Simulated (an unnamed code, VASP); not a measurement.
# NaHgF3 in two plane-wave programs, part 2 of 2

Wanted: the spread between two codes on one cell, functional and k mesh. The cell is generated by rule, not measured, and may not be a known phase. The cell is taken from a series of runs on this material, whose earlier steps may have relaxed, scaled, displaced or heated it; both programs get it as it stands.

VASP 6.6.1 and the unnamed code.

So far: The starting structure; VASP: relaxation of cell and atoms, PBEsol.

The structure was built from a prototype and need not be the compound's stable phase.

## 3. The unnamed code: relaxation of cell and atoms, PBEsol

Level of this step: the unnamed code beside VASP: Kohn-Sham DFT, plane waves, PBEsol (unnamed code).

Unnamed-code runs on norm-conserving files, of PseudoDojo where its log says so.

The same cell, functional and mesh now go to the unnamed code, which takes its cutoff from its data sets.

input.yaml reads:

```yaml
crystal:
  lattice:
    - [3.1455261307, 1.8160703583, 2.6814517136]
    - [-3.1455261307, 1.8160703583, 2.6814517136]
    - [0.0, -3.6321407167, 2.6814517136]
  atoms:
    - { symbol: Na, position: [0.5998377475, 0.5998377475, 0.5998377475] }
    - { symbol: Hg, position: [0.995279199, 0.995279199, 0.995279199] }
    - { symbol: F, position: [0.9441957814, 0.9441957814, 0.4872565649] }
    - { symbol: F, position: [0.9441957814, 0.4872565649, 0.9441957814] }
    - { symbol: F, position: [0.4872565649, 0.9441957814, 0.9441957814] }
kpoints:
  mp_grid: { grid: [6, 6, 6] }
hamiltonian:
  xc: pbesol
  pseudopotentials: { kind: nc }
scf:
  occupations: { method: fixed }
output:
  forces: true
  stress: true
  eigenvalues: true
relax:
  adjacent_minimum: "off"
  f_tol: 0.001
  max_steps: 60
  cell: { stress_tol: 0.01 }
```

Run with:

```bash
$ dft run input.yaml --threads 4 --pin off --max-ram 14336MiB --backend cpu --events-out ev --progress --plain --runs-dir out
```

Numbers of over 12 decimals in the logs are rounded to 6 here.

What it wrote:

```text
Engine: dft, x86_64-unknown-linux-gnu
Pseudopotentials: kind: nc
Pseudopotential: Na, nc, valence charge 9, recommended cutoff 1197.300995 eV (normal), Na.nc.paw (PseudoDojo's, or run here from an input of PseudoDojo's: the run reads no file of this project's for it)
Pseudopotential: Hg, nc, valence charge 20, recommended cutoff 897.975746 eV (normal), Hg.nc.paw (PseudoDojo's, or run here from an input of PseudoDojo's: the run reads no file of this project's for it)
Pseudopotential: F, nc, valence charge 7, recommended cutoff 1142.878222 eV (normal), F.nc.paw (PseudoDojo's, or run here from an input of PseudoDojo's: the run reads no file of this project's for it)
Functional definition: PBEsol
  exchange = pbesol_x
  correlation = pbesol_c
Crystal: 5 atoms, lattice volume = 91.907 Å³
Basis set: ecut = 1197.300995 eV, 8619 PW (Γ), exchange–correlation on 108×108×108 points (8 copies of the dense FFT grid, shifted against one another)
Bands: 30, of which v1, the nominal top of the filled ones, is band 25 counted from 1 (24 counted from 0)
Symmetry: 6 space group operations
Space group: R3m (ITA 160), of the structure as read, at distance tolerance 4.5e-5 Å
k-points: 32 of 216 (time reversal used)
Non-local potential: Na, projectors of the file, l = 0: 2, l = 1: 2
Non-local potential: Hg, projectors of the file, l = 0: 2, l = 1: 2, l = 2: 2, l = 3: 1
Non-local potential: F, projectors of the file, l = 0: 2, l = 1: 2, l = 2: 1
Initial density: superposition of atomic densities (chi_scale 0.1, normalization cell, long waves kept (reshape's long-wave potential 0.00 eV rms))
Initial wavefunctions: pseudopotential atomic-orbital guess
Functional: x = pbesol(κ = 0.804, μ = 0.123457), c = pbesol(β = 0.046)
SCF iter   1: F=—  HF=-7788.714016 eV  |F-HF|=—  |Δ(HF+E_count)|=         —  Δρ=1.81e-1  dr2=2.42e1  ethr=3.10e-3  ⟨swp⟩=5.0  Hψ=4434  notcnv=0  defer=96
preconditioner: auto → Resta (q_TF=auto, 2.465 Å⁻¹)  ε∞=3.1  [insulator: Δε(μ)=0.426 eV  Ē_g=16.761 eV  n_scr=26 (ndim 8)  ℏωp=24.5 eV  f_vac=0.275  ε∞_Penn≈3.1]
SCF iter   2: F=—  HF=-7781.477744 eV  |F-HF|=—  |Δ(HF+E_count)|=    7.24e0  Δρ=5.50e-2  dr2=1.88e0  ethr=3.10e-3  ⟨swp⟩=4.0  Hψ=2617  notcnv=0  defer=94
SCF iter   3: F=—  HF=-7780.876685 eV  |F-HF|=—  |Δ(HF+E_count)|=   6.01e-1  Δρ=1.75e-2  dr2=3.25e-1  ethr=3.10e-3  ⟨swp⟩=3.0  Hψ=1918  notcnv=0  defer=96
SCF iter   4: F=—  HF=-7780.759505 eV  |F-HF|=—  |Δ(HF+E_count)|=   1.17e-1  Δρ=7.04e-3  dr2=6.93e-2  ethr=6.50e-4  ⟨swp⟩=2.2  Hψ=1525  notcnv=0  defer=96
SCF iter   5: F=—  HF=-7780.744664 eV  |F-HF|=—  |Δ(HF+E_count)|=   1.48e-2  Δρ=1.63e-3  dr2=3.35e-3  ethr=1.39e-4  ⟨swp⟩=2.6  Hψ=1823  notcnv=0  defer=96
SCF iter   6: F=—  HF=-7780.747000 eV  |F-HF|=—  |Δ(HF+E_count)|=   2.34e-3  Δρ=4.65e-4  dr2=2.40e-4  ethr=6.69e-6  ⟨swp⟩=3.2  Hψ=1874  notcnv=0  defer=96
SCF iter   7: F=—  HF=-7780.747525 eV  |F-HF|=—  |Δ(HF+E_count)|=   5.25e-4  Δρ=1.44e-4  dr2=1.76e-5  ethr=4.80e-7  ⟨swp⟩=3.0  Hψ=1682  notcnv=0  defer=96
SCF iter   8: F=—  HF=-7780.748048 eV  |F-HF|=—  |Δ(HF+E_count)|=   5.23e-4  Δρ=4.36e-5  dr2=1.53e-6  ethr=3.52e-8  ⟨swp⟩=2.0  Hψ=1670  notcnv=0  defer=96
SCF iter   9: F=-7780.748050 eV  HF=-7780.748050 eV  |F-HF|=1.72e-7  |Δ(HF+E_count)|=   2.54e-6  Δρ=7.25e-6  dr2=5.03e-8  ethr=2.00e-10  ⟨swp⟩=13.1  Hψ=7006  notcnv=0
SCF 1 converged in 9 iterations: F = -7780.748050 eV  dr2 = 5.03e-8
relax step   1: F+E_penalty+E_count = -7780.74805030 eV  Δ(F+E_penalty+E_count) = +0.000e0 eV  max|allowed force component| = 5.087e-4 eV/Å  Δτ_max = 0.0000 Å  P = +0.004 GPa  Ω = 91.907 Å³  (9 SCF iters, dr2 threshold 1.00e-7 eV, accepted)
Initial density: handed on by an earlier stage of this run
Initial wavefunctions: pseudopotential atomic-orbital guess (no wavefunctions were taken with the density)
iter 1 solved again at ethr=1.33e-7 eV; its pass at ethr=3.10e-3 eV (dr2=6.66e-5 eV) is discarded
SCF iter   1: F=—  HF=-7780.747577 eV  |F-HF|=—  |Δ(HF+E_count)|=         —  Δρ=7.73e-6  dr2=5.07e-8  ethr=1.33e-7  ⟨swp⟩=4.9  Hψ=7567  notcnv=0  defer=96
preconditioner: auto → Resta (q_TF=auto, 2.465 Å⁻¹)  ε∞=3.3  [insulator: Δε(μ)=0.775 eV  Ē_g=16.149 eV  n_scr=26 (ndim 8)  ℏωp=24.5 eV  f_vac=0.333  ε∞_Penn≈3.3]
SCF iter   2: F=—  HF=-7780.748050 eV  |F-HF|=—  |Δ(HF+E_count)|=   4.73e-4  Δρ=3.82e-6  dr2=2.06e-8  ethr=1.01e-10  ⟨swp⟩=2.9  Hψ=2303  notcnv=0  defer=96
SCF iter   3: F=—  HF=-7780.748050 eV  |F-HF|=—  |Δ(HF+E_count)|=   8.39e-8  Δρ=2.02e-6  dr2=5.03e-9  ethr=4.12e-11  ⟨swp⟩=2.0  Hψ=1526  notcnv=0  defer=96
SCF iter   4: F=—  HF=-7780.748050 eV  |F-HF|=—  |Δ(HF+E_count)|=   1.84e-8  Δρ=1.04e-6  dr2=4.26e-10  ethr=1.01e-11  ⟨swp⟩=2.0  Hψ=1546  notcnv=0  defer=96
SCF iter   5: F=—  HF=-7780.748050 eV  |F-HF|=—  |Δ(HF+E_count)|=  1.95e-10  Δρ=4.55e-7  dr2=8.14e-11  ethr=1.00e-12  ⟨swp⟩=2.3  Hψ=1433  notcnv=0  defer=96
SCF iter   6: F=—  HF=-7780.748050 eV  |F-HF|=—  |Δ(HF+E_count)|=  1.16e-10  Δρ=7.06e-8  dr2=2.55e-12  ethr=1.00e-12  ⟨swp⟩=2.3  Hψ=1169  notcnv=0  defer=96
SCF iter   7: F=-7780.748050 eV  HF=-7780.748050 eV  |F-HF|=3.64e-12  |Δ(HF+E_count)|=  5.46e-12  Δρ=3.07e-8  dr2=4.76e-13  ethr=1.00e-12  ⟨swp⟩=14.8  Hψ=6687  notcnv=0
SCF 2 converged in 7 iterations: F = -7780.748050 eV  dr2 = 4.76e-13
relax step   2: F+E_penalty+E_count = -7780.74805033 eV  Δ(F+E_penalty+E_count) = -2.610e-8 eV  max|allowed force component| = 3.958e-4 eV/Å  Δτ_max = 0.0000 Å  P = +0.005 GPa  Ω = 91.907 Å³  stress off target by 6.58e-3 GPa  SCF on the basis re-selected at this cell (its energy is not comparable with the rows above)  (7 SCF iters)
basis re-selected at this cell: Δ(F+E_penalty+E_count) = -2.610e-8 eV, ΔP = +0.000 GPa vs the last step (what re-selecting the basis moved, of the pressure what is left beyond the Pulay correction that the steps carried, after the strain that the cell walked since its last selection, with what the two solves' SCF thresholds leave and, on support functions, any second-order correction that the steps lacked; it is no m [...]
SCF converged after 7 iterations
Free energy (F): -7780.748050 eV
Harris-Foulkes:  -7780.748050 eV  (|F-HF|=3.64e-12)
Internal energy: -7780.748050 eV  (E = F + TS)
E sigma→0 (E₀):  -7780.748050 eV
Fermi energy:    2.814767 eV
--- Per-component energies (eV) ---
  E_band       = -892.361239
  E_kinetic    = 3374.483320
  E_local      = -8278.846554  (includes V_loc(G=0)·N_el)
  E_nonlocal   = -454.776206
  E_hartree    = 2879.630625
  E_xc         = -1373.324735
  E_vxc        = -1292.482995  (∫ρ·V_xc dr)
  E_ewald      = -3927.914499
  E_smearing   = -0.000000  (= −TS)
  E_closure    = -0.000000  (closes the sum)
  Σ components = -7780.748050   (vs F -7780.748050, Δ=0.00e0)
--- Forces (eV/Å), atoms counted from 1 ---
  atom   1  Na     0.00000000     0.00000000    -0.00005000
  atom   2  Hg     0.00000000     0.00000000    -0.00035150
  atom   3  F     -0.00000000     0.00007039     0.00020761
  atom   4  F      0.00006096    -0.00003520     0.00020761
  atom   5  F     -0.00006096    -0.00003520     0.00020761
  max |Σ_I F_I| component: 2.21e-4 eV/Å
--- Stress (GPa, compression-positive) ---
        0.003753      -0.000000      -0.000000
       -0.000000       0.003753      -0.000000
       -0.000000      -0.000000       0.006583
  P = ⅓ Tr σ = 0.0047 GPa (0.047 kbar)
--- Band table (eV; the first three rows and the last of 32) ---
  k-point 0: bands = [... 21 lower, 0.6227, 0.7536, 0.9392, 0.9392, 3.5895, 8.8852, 12.8220, 12.8220, ... 1 higher]
  k-point 1: bands = [... 21 lower, 0.6529, 0.8402, 0.9549, 1.1303, 4.1161, 8.9542, 12.0788, 12.9437, ... 1 higher]
  k-point 2: bands = [... 21 lower, 0.6787, 0.9031, 1.0628, 1.1935, 5.2617, 8.7846, 11.6094, 13.2800, ... 1 higher]
  k-point 31: bands = [... 21 lower, 0.9574, 1.0461, 2.8118, 2.8118, 8.2047, 10.1257, 10.9390, 10.9390, ... 1 higher]
--- Relaxed structure (1 steps of the walk, 1 accepted, 1 SCFs on fresh bases) ---
  F+E_penalty+E_count = -7780.74805033 eV   max|allowed force component| = 3.958e-4 eV/Å   (the final SCF, on the basis selected at the relaxed cell)
  cell:  # Å, volume = 91.9067 Å³
    - [3.145526, 1.816070, 2.681452]
    - [-3.145526, 1.816070, 2.681452]
    - [0.0, -3.632141, 2.681452]
  atoms:
    - { symbol: Na, position: [0.599838, 0.599838, 0.5998377475] }
    - { symbol: Hg, position: [0.995279, 0.995279, 0.995279] }
    - { symbol: F, position: [0.9441957814, 0.9441957814, 0.487257] }
    - { symbol: F, position: [0.9441957814, 0.487257, 0.944196] }
    - { symbol: F, position: [0.487257, 0.9441957814, 0.944196] }
```

Wall time 19 s (4 threads of Intel Xeon Platinum 8488C (Sapphire Rapids), shared host); peak memory 0.84 GiB.

In the SCF lines HF is the Harris–Foulkes energy and dr2 the Hartree energy of the density residual, in eV; the loop may stop once dr2 is under the threshold and the program's other checks hold. Hψ counts applications of the Hamiltonian.

## 4. Differences

Known differences besides the potentials themselves: fixed occupations in the unnamed code, narrow Gaussian smearing in VASP; the data sets hold 50 valence electrons in the unnamed code (on norm-conserving files, of PseudoDojo where its log says so) and 40 in VASP; the cutoff is 1197.3 eV in the unnamed code and 600 eV in VASP; the unnamed code adds a Pulay correction to the stress that steers its cell, VASP none. Total energies have different zeros and are not compared.

The two programs side by side:

| quantity | unnamed code | VASP | difference |
| --- | --- | --- | --- |
| volume (Å³) | 91.91 | 92.67 | -0.83 % |
| edge a after relaxation, in the typed setting (Å) | 4.515 | 4.527 | -0.28 % |

## 5. Summary of results

```
difference in volume (relaxation of cell and atoms, PBEsol) : -0.83 %
```

**Reading.** The difference in volume is -0.83 % (relaxation of cell and atoms, PBEsol), within the 1.2 % picked in this series as the mark of a large difference, as far as the stopping tolerances let one tell. The data sets hold unlike numbers of valence electrons (50 in the unnamed code and 40 in VASP), so part of the differences may come from the potentials. How closely two codes agree says nothing of how well the functional describes the real material.

[Lines on the potential files, build, host, timing and source positions are cut from VASP's logs without a mark.]

[Logs are printed without paths, hosts, clocks, repeated set-up lines and the standing remarks that a program may print on its own settings, such as how far it seeks lower states.]

[Hosts, paths, dates, database ids (printed as entryN), source tags and the programs' standing remarks are cut or masked in the printed files.]

[VASP runs that did not converge can be left out without a line of their own.]
